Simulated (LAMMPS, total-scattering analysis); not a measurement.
# V46Fe54: melt, cool and scatter

Aim: a model of V46Fe54 on cooling, with the X-ray and neutron patterns it would give.

Method: classical molecular dynamics (LAMMPS) with the Finnis-Sinclair V-Fe potential (Mendelev, file VFe_mm.eam.fs of the LAMMPS distribution). Composition: V 46.3, Fe 53.7 atom %; 600 atoms.

## The run

The step of 2 fs has to resolve the fastest vibration, that of the lightest atoms and stiffest bonds. The random start is relaxed with capped moves and melted at fixed volume, so that it is forgotten as far as a few ps allow.

in.lmp:

```
# melt and quench of V46Fe54
units metal
atom_style atomic
boundary p p p
region box block 0 20.4338 0 20.4338 0 20.4338
create_box 2 box
mass 1 50.9415   # V
mass 2 55.8450   # Fe
create_atoms 1 random 278 1551 NULL overlap 1.74 maxtry 2000
create_atoms 2 random 322 1558 NULL overlap 1.74 maxtry 2000
pair_style eam/fs
pair_coeff * * VFe_mm.eam.fs V Fe
neigh_modify delay 0 every 1 check yes
thermo_style custom step time temp pe press density
thermo_modify norm yes
timestep 0.002
thermo 100
minimize 1e-4 1e-4 200 2000
reset_timestep 0
velocity all create 2950 1552 mom yes dist gaussian
fix lim all nve/limit 0.05
fix lan all langevin 2950 2950 0.2 1553 zero yes
thermo 500
run 1000 post no
unfix lim
unfix lan
thermo 1333
fix md all nvt temp 2950 2950 0.2
run 4000 post no
unfix md
thermo 1660
fix md all npt temp 2950 2120 0.2 iso 0 0 2
run 8300 post no
unfix md
thermo 1250
fix md all npt temp 2120 2120 0.2 iso 0 0 2
run 2500 post no
unfix md
print "== production at 2120 K"
dump d all custom 200 s0.traj id type xu yu zu
dump_modify d sort id format float %.3f
thermo 100
fix md all npt temp 2120 2120 0.2 iso 0 0 2
run 4000 post no
unfix md
undump d
[... 1 more blocks of the same form, at 1480 K ...]
thermo 2360
fix md all npt temp 1480 300 0.2 iso 0 0 2
run 11800 post no
unfix md
thermo 1250
fix md all npt temp 300 300 0.2 iso 0 0 2
run 2500 post no
unfix md
print "== production at 300 K"
dump d all custom 200 s2.traj id type xu yu zu
dump_modify d sort id format float %.3f
thermo 100
fix md all npt temp 300 300 0.2 iso 0 0 2
run 4000 post no
unfix md
undump d
```

```console
$ lmp -in in.lmp -log none -nocite
```

```text
[a thinned log: between the lines shown up to 5 are left out unmarked, longer gaps are marked]
LAMMPS (22 Jul 2025 - Update 4)
Created orthogonal box = (0 0 0) to (20.4338 20.4338 20.4338)
Created 278 atoms
Created 322 atoms
   Step          Time           Temp          PotEng         Press         Density
         0   0              0             -2.4232963      417686.68      6.2561612
       100   0.2            0             -4.3553059     -105816.8       6.2561612
       115   0.23           0             -4.3639278     -106047.65      6.2561612
Loop time of 0.176315 s on 1 MPI rank(s) for 115 steps with 600 atoms
Minimization stats:
  Stopping criterion = energy tolerance
  Energy initial, next-to-last, final =
     -2.42329626031366  -4.36355329922537   -4.3639278153516
  Force two-norm initial, final = 250.5077 2.0739981
         0   0              2950          -4.3639278     -77452.976      6.2561612
[... 7 lines left out ...]
      3999   7.998          3005.0523     -3.9510215     -16095.277      6.2561612
[... 7 lines left out ...]
     11620   23.24          2266.8832     -4.1764854     -7382.9508      6.6507156
[... 7 lines left out ...]
     15800   31.6           2083.374      -4.2378946     -8088.8856      6.7205837
== production at 2120 K (one thermo line in eight is kept)
     19000   38             2070.8027     -4.2404968      1248.3515      6.7833864
[... 7 lines left out ...]
     24320   48.64          1840.878      -4.3305129      2006.9099      6.9035505
[... 7 lines left out ...]
     28700   57.4           1486.0931     -4.3810928     -9360.6013      6.9038351
== production at 1480 K (one thermo line in eight is kept)
     31900   63.8           1456.4075     -4.384607      -5753.0088      6.9018702
[... 7 lines left out ...]
     40120   80.24          727.57912     -4.5167428     -786.42703      7.0597574
[... 7 lines left out ...]
     47000   94             304.06982     -4.5818153      2034.3378      7.1447045
Loop time of 2.8467 s on 1 MPI rank(s) for 2500 steps with 600 atoms
== production at 300 K (one thermo line in eight is kept)
   Step          Time           Temp          PotEng         Press         Density
     47000   94             304.06982     -4.5818153      2034.3378      7.1447045
     47800   95.6           288.88052     -4.5821414     -3453.3513      7.1277979
     48600   97.2           307.4541      -4.5842068      2384.6046      7.1505173
     49400   98.8           290.19981     -4.5797012     -8433.776       7.1151218
     50200   100.4          292.62086     -4.5800545     -224.01137      7.1372875
     51000   102            298.0859      -4.5860577     -6058.3472      7.1276193
Loop time of 4.53444 s on 1 MPI rank(s) for 4000 steps with 600 atoms
```

It took 60 s on 1 thread of Arm Neoverse V1, with other jobs on the host, peak memory 0.11 GiB.

## Analysis

S(Q) is the Faber–Ziman total, Σ ci cj fi fj (Sij − 1)/⟨f⟩² + 1. Below 4 Å⁻¹ the partials are summed on the cell's own reciprocal vectors (from 0.32 Å⁻¹) and folded with a Gaussian of σ = 0.07 Å⁻¹; above it they are transforms of g(r) out to 9.9 Å, tapered over the last 40 %. X-rays take neutral-atom form factors, neutrons coherent lengths (V -0.443, Fe 9.45 fm). G(r) = 4πrρ₀[g(r) − 1] carries the resolution of a Lorch-windowed transform up to 18 Å⁻¹. The patterns are simulated, not measured. An empirical potential describes the real material only near what it was fitted to; melting points and liquid densities can be off by several percent. Each stop is averaged over 20 or 21 frames.

| T (K) | state | density (g/cm³) | first clear X-ray maximum (Å⁻¹) | its height (X-ray) | first clear neutron maximum (Å⁻¹) | its height (neutron) | Fe–Fe (Å) | Fe around Fe | V–Fe (Å) | held | D over the elements, rough (10⁻⁹ m²/s) |
| --- | --- | --- | --- | --- | --- | --- | --- | --- | --- | --- | --- |
| 2120 | liquid | 6.759 | 2.96 | 2.94 | 1.89 | 1.30 | 2.47 | 5.63 | 2.50 | pressure | 1.2 to 1.6 |
| 1480 | viscous | 6.932 | 3.00 | 3.53 | 1.89 | 1.45 | 2.44 | 5.43 | 2.51 | pressure | 0.18 to 0.21 |
| 300 | rigid | 7.142 | 3.02 | 3.81 | 1.88 | 1.73 | 2.46 | 5.25 | 2.51 | pressure | - |

X-ray S(Q):

```
Q (Å⁻¹)  2120 K  1480 K  300 K
    0.8    0.02    0.01   0.00
    1.1    0.03    0.02   0.01
    1.4    0.04    0.03   0.01
    1.7    0.07    0.05   0.03
    2.0    0.12    0.09   0.05
    2.3    0.22    0.15   0.06
    2.6    0.72    0.54   0.36
    2.9    2.80    3.09   2.92
    3.2    1.79    1.85   2.47
    3.5    0.90    0.87   0.90
    3.8    0.67    0.58   0.51
    4.1    0.63    0.56   0.44
    4.4    0.64    0.53   0.36
    4.7    0.88    0.85   0.72
    5.0    1.14    1.24   1.40
    5.3    1.20    1.28   1.50
    5.6    1.14    1.13   1.09
    5.9    1.08    1.09   1.06
    6.2    1.01    1.01   1.07
    6.5    0.95    0.90   0.88
    6.8    0.92    0.88   0.78
    7.1    0.92    0.90   0.82
    7.4    0.97    0.97   0.95
    7.7    1.02    1.04   1.10
    8.0    1.04    1.07   1.16
    8.3    1.04    1.06   1.12
    8.6    1.03    1.03   1.04
    8.9    1.01    1.00   0.98
```

At 300 K the maxima of S(Q), Q in Å⁻¹ (height), are X-ray: 3.02 (3.81), 5.18 (1.57), 6.08 (1.10), 8.01 (1.16); neutron: 1.88 (1.73), 3.07 (2.99), 5.23 (1.65), 6.30 (1.05). Its shells:

```
 pair  first peak (Å)  g there  first minimum (Å)  g there                  neighbours  X-ray weight (f = Z)  neutron weight
Fe–Fe            2.46      2.8               3.32     0.19                         5.2                  0.32            1.09
 V–Fe            2.51      6.5               3.52     0.14  8.5 Fe per V, 7.4 V per Fe                  0.49           -0.09
  V–V            2.91      3.2               3.58     0.17                         6.2                  0.19            0.00
```

Bonded neighbours (only these pairs count: cutoffs V–V 3.58 Å, V–Fe 3.52 Å, Fe–Fe 3.32 Å): V: 12 0.6 %, 13 7.8 %, 14 31 %, 15 43 %, 16 15 %, 17 1.6 %; Fe: 11 8.8 %, 12 36 %, 13 40 %, 14 14 %, 15 1.5 %. Bond angles peak at 56°. These counts come from 4 frames.

The tapered transform alone would put 3.23 at the X-ray maximum of 3.02 Å⁻¹, where the reciprocal vectors give 3.81: a cut in r lowers sharp peaks, which is why the direct sum is used there.

**Reading.** From 2120 to 300 K the sample goes from a liquid to rigid on the time of the run, and the density goes from 6.759 to 7.142 g/cm³. The first Fe–Fe shell holds 5.2 Fe at 2.46 Å. The first V–Fe shell holds 8.5 Fe at 2.51 Å. In Bhatia–Thornton form S_CC/(c₁c₂) peaks at 1.90 Å⁻¹ with 2.41, the mark of chemical order: unlike neighbours are preferred. With 13.6 neighbours, Q₁r₁ = 7.6 (Q₁ = 3.02 Å⁻¹, r₁ = 2.52 Å from G(r)) and Q₂/Q₁ = 1.71 this is dense packing: simple liquids give about 7.7 and 1.85. The quench is many orders of magnitude faster than melt spinning, so the glass is little relaxed, and a real sample of this composition would mostly crystallise.

[Logs are printed without paths, hosts, clocks, repeated set-up lines and the standing remarks that a program may print on its own settings, such as how far it seeks lower states.]
